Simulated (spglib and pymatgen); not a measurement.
Film: NaPd3O4, Pm-3n (No. 223), a = b = c = 5.6692 Å, α = β = γ = 90.00°.

Substrate: CaF2, Fm-3m (No. 225), a = b = c = 5.5160 Å, α = β = γ = 90.00°; face (111).

How well do low-index faces of NaPd3O4 match CaF2 (111)? Give a small common cell within about 3 % in length and 1 % in angle.

Several could match; the one computed here: lattice matching after Zur and McGill, cells up to 250 Å², about 3 % in length and 1 % in angle, strain as put on the film; geometry alone, chemistry at the interface ignored.

```csv
film face,film meshes,substrate meshes,area (Å²),side 1 (Å),side 2 (Å),angle (°),strain 1 (%),strain 2 (%)
(001),5,12,158.1,7.80,20.64,79.1,-2.7,+1.0
(110),none,–,–,–,–,–,–,–
(111),1,4,52.7,7.80,7.80,60.0,-2.7,-2.7
(211),none,–,–,–,–,–,–,–
```

CaF2: Structure: Materials Project mp-2741, relaxed with DFT.

Coordinates from mp-13285 of the Materials Project (computed, not measured). Analysis: spglib and pymatgen, 0.01 Å.
